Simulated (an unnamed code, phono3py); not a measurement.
# Phonon transport in CdF2 (Fm-3m), part 2 of 4

How well does the lattice of CdF2 conduct heat?

Measurements to reproduce:
- thermal conductivity 4.3 W/m/K near room temperature (given in “Predicting the lattice thermal conductivity of solids by solving the Boltzmann transport equation: AFLOW - AAPL an automated, accurate and efficient framework”, 2017, arXiv:1611.05481)

unnamed code; DFT LDA, scalar-relativistic, plane waves, PAW.

So far. Step 2 (A first coarse run): The start is under -5.7 GPa at this level and looks like an insulator or semiconductor on this mesh. Step 4 (Tight relaxation): The residual pressure is -0.0017 GPa, small enough for phonons.

## 5. A faulty attempt

This input was changed on purpose, to see how the program answers.

The input, input.yaml:

```yaml
crystal:
  lattice:
    - [0.0, 2.6487179377, 2.6487179377]
    - [2.6487179377, 0.0, 2.6487179377]
    - [2.6487179377, 2.6487179377, 0.0]
  atoms:
    - { symbol: Cd, position: [0.0, 0.0, 0.0] }
    - { symbol: F, position: [0.25, 0.25, 0.25] }
    - { symbol: F, position: [0.75, 0.75, 0.75] }
kpoints:
  mp_grid: { grid: [6, 6, 6] }
hamiltonian:
  xc: lda
scf:
  occupations: { method: fixed }
  max_iter: 50
output:
  eigenvalues: true
phonons:
  supercell: [2, 2, 2]
  dielectric: false
  third_order: { supercell: [2, 2, 2], pair_cutoff: 2.444 }
  lattice_thermal_conductivity:
    qmesh: [11, 12, 13]
    temperatures: [300]
    isotope_mass_variance: [{ species: Cd, variance: 0.0002716 }, { species: F, variance: 0.0 }]
```

Run with:

```console
> dft run input.yaml --threads 16 --pin off --max-ram 30720MiB --backend cpu --events-out ev --progress --plain --runs-dir out
```

Numbers of over 12 decimals in the logs are rounded to 6 here.

Log:

```text
Error: invalid value for `phonons.lattice_thermal_conductivity.qmesh`: [11, 12, 13] is not mapped onto itself by every operation of the crystal's point group, which phonons.lattice_thermal_conductivity requires of this mesh (its Boltzmann solve uses the whole point group); the smallest at or above it that is: [13, 13, 13]
```

The job ended after 0.16 s (16 threads of Arm Neoverse N1, shared host; peak memory 0.095 GiB).

The run ended with an error.

The program's message: “Error: invalid value for `phonons.lattice_thermal_conductivity.qmesh`: [11, 12, 13] is not mapped onto itself by every operation of the crystal's point group, which phonons.lattice_thermal_conductivit …”

The fault put into the input: a q mesh that breaks the point group.

## 6. Third-order constants on small settings

A small supercell and a short cutoff cost little, and show how far such settings carry.

input.yaml, the sections that differ from step 5:

```yaml
scf:
  occupations: { method: fixed }
phonons:
  method: fd
  dielectric: true
  supercell: [2, 2, 2]
  temperatures: { t_max: 1000, t_step: 50 }
  qpath:
    path:
      - [[0.0, 0.0, 0.0], [0.5, 0.0, 0.5], [0.625, 0.25, 0.625]]
      - [[0.375, 0.375, 0.75], [0.0, 0.0, 0.0], [0.5, 0.5, 0.5], [0.5, 0.25, 0.75], [0.5, 0.0, 0.5]]
    npoints: 10
  third_order: { supercell: [2, 2, 2], pair_cutoff: 2.799 }
  lattice_thermal_conductivity:
    qmesh: [11, 11, 11]
    temperatures: [100.0, 150.0, 200.0, 300.0, 400.0, 500.0, 600.0, 800.0]
    isotope_mass_variance: [{ species: Cd, variance: 0.0002716 }, { species: F, variance: 0.0 }]
# crystal, kpoints, hamiltonian, output: as in step 5
```

Log:

```text
Warning: phonons: the dynamical matrix that this run interpolates holds no multipole term above the dipole-dipole one, and a site of this crystal is no centre of inversion, so its interpolated transverse optical and acoustic branches and sound speeds can stay off near Gamma, and the density of states and the thermodynamics with them. What a run solves at a wave vector of phonons.qpoints, Gamma apart, where the deck admits one, is free of this, and under fd what a larger phonons.supercell samples
Warning: phonons.dielectric: true without phonons.rigid_motions: the static dielectric tensor ε⁰ will be withheld (ε∞, Z* and the rows of modes are given); for a crystal or a slab, whose only rigid motions are the translations, set phonons.rigid_motions: translations
Warning: phonons.third_order: as it is cut ahead of every solve, the batch solves 49 displaced supercells where 33 would do. It runs under 96 of the 384 operations that the crystal's space group holds on the batch's supercell: the batch's rule counts something of the run as laid on the whole of a grid (at basis.xc_grid: 1 a core's charge, or its kinetic-energy density under a functional that reads it; or a nonlocal correlation kernel at every level), which only an operation that permutes or reverses the grid's axes can carry. The force constants lose no accuracy. For the smaller batch, where no nonlocal correlation is read, try basis.xc_grid above 1; [rest of the remark cut]
[...]
Crystal: 24 atoms, lattice volume = 297.322 Å³
Basis set: ecut = 420 eV, 5817 PW (Γ)
Bands: 164, of which v1, the nominal top of the filled ones, is band 136 counted from 1 (135 counted from 0)
Symmetry: 384 space group operations
k-points: 4 of 27
[...]
SCF iter   1: F=—  HF=-77650.814559 eV  |F-HF|=—  |Δ(HF+E_count)|=         —  Δρ=1.98e-7  dr2=5.02e-11  ethr=1.00e-12  ⟨swp⟩=3.0  Hψ=1644  notcnv=0
[...]
SCF iter   2: F=-77650.814559 eV  HF=-77650.814559 eV  |F-HF|=5.82e-11  |Δ(HF+E_count)|=  2.91e-11  Δρ=1.20e-7  dr2=1.99e-11  ethr=1.00e-12  ⟨swp⟩=3.0  Hψ=1293  notcnv=0
SCF 1 converged in 2 iterations: F = -77650.814559 eV  dr2 = 1.99e-11
[...]
Crystal: 3 atoms, lattice volume = 37.165 Å³
Basis set: ecut = 420 eV, 725 PW (Γ), exchange–correlation on 54×54×54 points (8 copies of the dense FFT grid, shifted against one another)
Bands: 21, of which v1, the nominal top of the filled ones, is band 17 counted from 1 (16 counted from 0)
Symmetry: 48 space group operations
k-points: 30 of 216 (irreducible under 8 space group operations, time reversal used)
[...]
SCF iter   1: F=—  HF=-9706.351828 eV  |F-HF|=—  |Δ(HF+E_count)|=         —  Δρ=1.50e-7  dr2=3.99e-12  ethr=1.84e-8  ⟨swp⟩=3.0  Hψ=4035  notcnv=0  defer=58
eigensolver tolerance schedule: the retry pair's looser diagonalisation over-reported the residual by 1567580.10 of it (diagonalisation noise at an unbounded share of the residual, at the tolerance the schedule requests for it); recorded, not acted on — ethr = c·dr2/N_el stays at c = 1.0e-1
[...]
SCF iter   2: F=—  HF=-9706.351820 eV  |F-HF|=—  |Δ(HF+E_count)|=   7.56e-6  Δρ=1.35e-7  dr2=3.65e-12  ethr=1.00e-12  ⟨swp⟩=5.6  Hψ=2261  notcnv=0
SCF iter   3: F=-9706.351820 eV  HF=-9706.351820 eV  |F-HF|=1.82e-12  |Δ(HF+E_count)|=    0.00e0  Δρ=7.60e-8  dr2=9.54e-13  ethr=1.00e-12  ⟨swp⟩=1.0  Hψ=1380  notcnv=0
SCF 2 converged in 3 iterations: F = -9706.351820 eV  dr2 = 9.54e-13
[...]
NSCF: frozen V_eff on 2 k-points
DFPT response loops at Γ: preconditioner auto → none (the input reference at scf.mixing.eps_inf says where Resta's filter doesn't serve); β = 0.50; Broyden in place of MSR1
Symmetry: 8 space group operations
k-points: 6 of 27 (time reversal used)
[...]
SCF iter   1: F=—  HF=-77650.814574 eV  |F-HF|=—  |Δ(HF+E_count)|=         —  Δρ=2.08e-4  dr2=1.07e-4  ethr=3.57e-9  ⟨swp⟩=3.0  Hψ=3851  notcnv=0  defer=115
eigensolver tolerance schedule calibrated: the retry pair's looser diagonalisation under-reported the residual by θ = 0.91 (0.15/decade); ethr = c·dr2/N_el runs at the constant in force after the calibration composes with the one it found (an armed cap, an earlier calibration), c = 4.3e-2
SCF iter   2: F=—  HF=-77650.814538 eV  |F-HF|=—  |Δ(HF+E_count)|=   3.65e-5  Δρ=9.49e-5  dr2=2.06e-5  ethr=3.57e-9  ⟨swp⟩=2.2  Hψ=1629  notcnv=0  defer=115
[...]
SCF iter   9: F=-77650.814531 eV  HF=-77650.814531 eV  |F-HF|=1.46e-11  |Δ(HF+E_count)|=  2.91e-11  Δρ=1.83e-8  dr2=9.13e-13  ethr=1.00e-12  ⟨swp⟩=5.0  Hψ=3359  notcnv=0
SCF 3 converged in 9 iterations: F = -77650.814531 eV  dr2 = 9.13e-13
[...]
Symmetry: 2 space group operations
k-points: 10 of 27 (time reversal used)
[...]
SCF iter   8: F=-77650.814540 eV  HF=-77650.814540 eV  |F-HF|=1.46e-11  |Δ(HF+E_count)|=  4.37e-11  Δρ=4.35e-8  dr2=5.26e-12  ethr=1.00e-12  ⟨swp⟩=5.0  Hψ=5924  notcnv=0
SCF 4 converged in 8 iterations: F = -77650.814540 eV  dr2 = 5.26e-12
[...]
Symmetry: 96 space group operations
k-points: 6 of 27
[...]
SCF iter   3: F=-77650.814559 eV  HF=-77650.814559 eV  |F-HF|=1.46e-11  |Δ(HF+E_count)|=  2.91e-11  Δρ=8.78e-8  dr2=1.07e-11  ethr=1.00e-12  ⟨swp⟩=1.0  Hψ=1869  notcnv=0
SCF 5 converged in 3 iterations: F = -77650.814559 eV  dr2 = 1.07e-11
Symmetry: 6 space group operations
[...]
SCF 6 converged in 9 iterations: F = -77650.810501 eV  dr2 = 2.23e-10
[...]
SCF 7 converged in 9 iterations: F = -77650.801744 eV  dr2 = 7.33e-10
[...]
SCF 8 converged in 9 iterations: F = -77650.811130 eV  dr2 = 1.85e-10
[...]
SCF 9 converged in 9 iterations: F = -77650.808933 eV  dr2 = 6.64e-10
[...]
SCF 10 converged in 9 iterations: F = -77650.806625 eV  dr2 = 4.69e-10
Symmetry: 1 space group operations
k-points: 14 of 27 (time reversal used)
[...]
SCF 11 converged in 9 iterations: F = -77650.808330 eV  dr2 = 5.20e-10
[...]
SCF 12 converged in 9 iterations: F = -77650.807832 eV  dr2 = 5.64e-10
[...]
SCF 13 converged in 9 iterations: F = -77650.807963 eV  dr2 = 5.22e-10
[...]
SCF 47 converged in 9 iterations: F = -77650.809261 eV  dr2 = 2.51e-10
[...]
SCF iter   9: F=-77650.809119 eV  HF=-77650.809119 eV  |F-HF|=4.37e-11  |Δ(HF+E_count)|=  2.33e-10  Δρ=4.35e-7  dr2=5.13e-10  ethr=1.00e-12  ⟨swp⟩=4.0  Hψ=7050  notcnv=0
SCF 48 converged in 9 iterations: F = -77650.809119 eV  dr2 = 5.13e-10
[...]
SCF iter   9: F=-77650.808270 eV  HF=-77650.808270 eV  |F-HF|=2.91e-11  |Δ(HF+E_count)|=  3.78e-10  Δρ=4.08e-7  dr2=4.64e-10  ethr=1.00e-12  ⟨swp⟩=4.0  Hψ=4888  notcnv=0
SCF 49 converged in 9 iterations: F = -77650.808270 eV  dr2 = 4.64e-10
[...]
SCF iter   9: F=-77650.810192 eV  HF=-77650.810192 eV  |F-HF|=1.46e-11  |Δ(HF+E_count)|=  1.46e-11  Δρ=3.11e-7  dr2=2.78e-10  ethr=1.00e-12  ⟨swp⟩=4.0  Hψ=4676  notcnv=0
SCF 50 converged in 9 iterations: F = -77650.810192 eV  dr2 = 2.78e-10
[...]
SCF iter   9: F=-77650.808174 eV  HF=-77650.808174 eV  |F-HF|=2.47e-10  |Δ(HF+E_count)|=  6.84e-10  Δρ=4.82e-7  dr2=5.04e-10  ethr=1.00e-12  ⟨swp⟩=4.0  Hψ=4683  notcnv=0
SCF 51 converged in 9 iterations: F = -77650.808174 eV  dr2 = 5.04e-10
[...]
SCF iter   9: F=-77650.810147 eV  HF=-77650.810147 eV  |F-HF|=4.37e-11  |Δ(HF+E_count)|=  8.73e-11  Δρ=3.14e-7  dr2=2.70e-10  ethr=1.00e-12  ⟨swp⟩=4.0  Hψ=4654  notcnv=0
SCF 52 converged in 9 iterations: F = -77650.810147 eV  dr2 = 2.70e-10
[...]
SCF iter   9: F=-77650.809581 eV  HF=-77650.809581 eV  |F-HF|=7.28e-11  |Δ(HF+E_count)|=  1.46e-10  Δρ=3.75e-7  dr2=3.59e-10  ethr=1.00e-12  ⟨swp⟩=4.0  Hψ=6563  notcnv=0
SCF 53 converged in 9 iterations: F = -77650.809581 eV  dr2 = 3.59e-10
[...]
SCF iter   9: F=-77650.808825 eV  HF=-77650.808825 eV  |F-HF|=4.37e-11  |Δ(HF+E_count)|=  1.16e-10  Δρ=3.65e-7  dr2=4.08e-10  ethr=1.00e-12  ⟨swp⟩=4.0  Hψ=6640  notcnv=0
SCF 54 converged in 9 iterations: F = -77650.808825 eV  dr2 = 4.08e-10
SCF converged after 2 iterations
Free energy (F): -77650.814559 eV
[...]
Internal energy: -77650.814559 eV  (E = F + TS)
E sigma→0 (E₀):  -77650.814559 eV
Fermi energy:    6.788238 eV
[...]
--- Band table (eV) ---
  k-point 0: bands = [... 132 lower, 6.7119, 6.7119, 6.7119, 6.7119, 9.8020, 14.1348, 14.1348, 14.1348, ... 24 higher]
  k-point 1: bands = [... 132 lower, 6.5074, 6.6352, 6.6352, 6.6352, 10.8251, 12.7907, 14.1911, 14.1911, ... 24 higher]
  k-point 2: bands = [... 132 lower, 6.5913, 6.5913, 6.7882, 6.7882, 11.0428, 13.2920, 13.7444, 13.7444, ... 24 higher]
  k-point 3: bands = [... 132 lower, 6.6215, 6.6215, 6.6878, 6.6878, 12.0296, 12.5635, 12.5635, 13.8764, ... 24 higher]
--- Phonons: 2 displaced members + reference (amplitude 0.0025 Å, Σ member SCF iterations 17) ---
  symmetry images taken by strict's conditions (phonons.symmetry_images: auto; settled by a core's charge or kinetic-energy density on sites where symmetry forbids the force that would show it, while other sites can bear one)
  ASR residual: 1.023e-3 → 0.000e0 eV/Å²; symmetrization residual: 1.246e-4 eV/Å²
  largest component of a force at the reference: 2.4e-18 eV/Å
  ASR residual per site (eV/Å²): 1.02e-3 1.89e-4 1.89e-4
  Γ frequencies (cm⁻¹): 0.00 0.00 0.00 236.93 236.93 236.93 318.73 318.73 318.73
  Unit cell's response to a homogeneous field, on a k mesh of 6×6×6: 1 representative field direction (Σ response iterations 7)
  ε∞ (high-frequency dielectric tensor):
        2.931820    -0.000000     0.000000
        0.000000     2.931820    -0.000000
       -0.000000     0.000000     2.931820
  ε⁰ (static dielectric tensor): not given — the deck does not say what the cell's rigid motions are, and on a molecule in a box or a wire the rigid rotations would enter the sum over the modes at Γ. For a crystal or a slab, whose only rigid motions are the translations, set phonons.rigid_motions: translations.
  Born effective charges Z* (e; rows j = field, columns β = displacement):
    site 0:
         2.45869   -0.00000   -0.00000
         0.00000    2.45869    0.00000
         0.00000   -0.00000    2.45869
    site 1:
        -1.22935    0.00000    0.00000
        -0.00000   -1.22935   -0.00000
         0.00000    0.00000   -1.22935
    site 2:
        -1.22935    0.00000    0.00000
        -0.00000   -1.22935   -0.00000
         0.00000    0.00000   -1.22935
  Z* charge neutrality: 2.691e-5 e pre-enforcement
  k-mesh period / interband length: 22.5 Å / 1.29 Å = 17.45 at k = (0.0000, 0.0000, 0.0000), direct gap 3.398 eV — 14 or more, which is no proof of convergence
  optical modes at Γ without the LO–TO term, one row a degenerate level:
      ω (cm⁻¹)  modes    IR ((D/Å)²/amu)
        236.93      3            14.7334
        318.73      3             0.0000
  optical modes at Γ + LO–TO along q̂ = [1.0000, 0.0000, 0.0000]:
      ω (cm⁻¹)  modes    IR ((D/Å)²/amu)
        236.93      2             9.8223
        318.73      3             0.0000
        390.22      1             4.9111
  optical modes at Γ + LO–TO along q̂ = [0.0000, 1.0000, 0.0000]:
      ω (cm⁻¹)  modes    IR ((D/Å)²/amu)
        236.93      2             9.8223
        318.73      3             0.0000
        390.22      1             4.9111
  optical modes at Γ + LO–TO along q̂ = [0.0000, 0.0000, 1.0000]:
      ω (cm⁻¹)  modes    IR ((D/Å)²/amu)
        236.93      2             9.8223
        318.73      3             0.0000
        390.22      1             4.9111
  density of states and harmonic sums: on the 20×20×20 q-mesh, interpolated from the force constants of a 2×2×2 supercell (with the dipole–dipole term)
  largest difference from the sums on the solved wave vectors: F 6.36e-2 eV, S 9.61e-5 and C_V 3.21e-5 eV/K
  zero-point energy: 0.129255 eV/cell   skipped modes (ω ≤ 0): 3   left out of the sums: 4.17e-5 of the cell's modes: C_V's classical limit lies that fraction below 3 k_B per atom; for a crystal, a wire or a layer, F and S can be off by more, and a phonons.interpolated_qmesh denser along its periods is the remedy for the sampling
--- Third-order force constants: 49 member SCFs in a 2×2×2 supercell (pair cutoff 2.799 Å, amplitude 0.03 Å, SCF threshold 1.00e-9 eV, Σ member SCF iterations 437) ---
[...]
159 force-constant blocks with the first atom in the home cell, fitted with 21 parameters over 6 symmetry orbits; no atom triplet left out
  sum-rule residual: 4.149e-1 → 1.925e-14 eV/Å³; symmetrization residual: 1.208e-2 eV/Å³; largest sum-rule correction relative to its orbit: 6.263e-2, on the orbit of the block of home site 1 with site 2 of cell (-1, -1, 0) and site 2 of cell (-1, -1, 0), whose norm before the correction was 5.173e0 eV/Å³
--- Lattice thermal conductivity: 11×11×11 mesh (56 irreducible points), tetrahedron method ---
  three-phonon and isotope scattering only; four-phonon, boundary and, in a metal, phonon-electron scattering are left out
  each conductivity is what the modes' populations carry and what the coherences between them add
  conductivity (a third of the tensor's trace), W/(m K), in the relaxation-time approximation and from the full solution:
       T (K)   relaxation time   full solution  iterations             ending  least Ritz value
      100.00           18.8443         18.8010           6          converged          8.064e-1
      150.00           11.3100         11.2984           6          converged          7.815e-1
      200.00            8.3168          8.3172           6          converged          7.726e-1
      300.00            5.6146          5.6209           6          converged          7.678e-1
      400.00            4.3223          4.3289           6          converged          7.664e-1
      500.00            3.5547          3.5608           6          converged          7.658e-1
      600.00            3.0429          3.0483           6          converged          7.655e-1
      800.00            2.3985          2.4028           6          converged          7.651e-1
```

Run time: 5.7 min. Hardware: 16 threads; peak memory 3 GiB.

This step gave:

```yaml
lowest_frequency_on_the_path: 0 cm⁻¹
zero_point_energy: 0.1293 eV/cell
point_group: m-3m
highest_frequency: 413.5 cm⁻¹
debye_temperature_from_the_second_moment: 472 K
kappa_at_300_k_relaxation_time: 5.615 W/m/K
kappa_at_300_k_full_solution: 5.621 W/m/K
dipole_term: run
mean_free_path_at_half_of_kappa: 4.8 nm
share_of_kappa_above_the_three_lowest_branches: 0.273
third_order_blocks: 159
periodic_aliases_dropped: 0
largest_relative_sum_rule_correction: 0.06263
displaced_cells_third_order: 49
```

W/m/K. Kappa, by row:

| T (K) | RTA xx | RTA yy | RTA zz | full xx | full yy | full zz | coherence part xx | coherence part yy | coherence part zz | ending | iterations | least Ritz value |
| --- | --- | --- | --- | --- | --- | --- | --- | --- | --- | --- | --- | --- |
| 100 | 18.84 | 18.84 | 18.84 | 18.8 | 18.8 | 18.8 | 0.1483 | 0.1483 | 0.1483 | converged | 6 | 0.806 |
| 150 | 11.31 | 11.31 | 11.31 | 11.3 | 11.3 | 11.3 | 0.2574 | 0.2574 | 0.2574 | converged | 6 | 0.782 |
| 200 | 8.317 | 8.317 | 8.317 | 8.317 | 8.317 | 8.317 | 0.326 | 0.326 | 0.326 | converged | 6 | 0.773 |
| 300 | 5.615 | 5.615 | 5.615 | 5.621 | 5.621 | 5.621 | 0.3976 | 0.3976 | 0.3976 | converged | 6 | 0.768 |
| 400 | 4.322 | 4.322 | 4.322 | 4.329 | 4.329 | 4.329 | 0.4312 | 0.4312 | 0.4312 | converged | 6 | 0.766 |
| 500 | 3.555 | 3.555 | 3.555 | 3.561 | 3.561 | 3.561 | 0.4482 | 0.4482 | 0.4482 | converged | 6 | 0.766 |
| 600 | 3.043 | 3.043 | 3.043 | 3.048 | 3.048 | 3.048 | 0.4566 | 0.4566 | 0.4566 | converged | 6 | 0.765 |
| 800 | 2.398 | 2.398 | 2.398 | 2.403 | 2.403 | 2.403 | 0.4601 | 0.4601 | 0.4601 | converged | 6 | 0.765 |

This rung gives 5.62 W/(m K) at 300 K by relaxation time, but with 24 atoms, 2 neighbour distances inside the cutoff and a 11×11×11 mesh it is a test, not the conductivity of the crystal.

[end of part 2 of 4]

[Logs are printed without paths, hosts, clocks, repeated set-up lines and the standing remarks that a program may print on its own settings, such as how far it seeks lower states.]

[Hosts, paths, dates, database ids (printed as entryN), source tags and the programs' standing remarks are cut or masked in the printed files.]

[A step with changed settings may run another functional than the one named; its input shows which.]

[Pressures of single members of a volume series are the stress at the run's cutoff; with an incomplete basis they can lie off −dE/dV of the same runs, and they are not shown converged.]
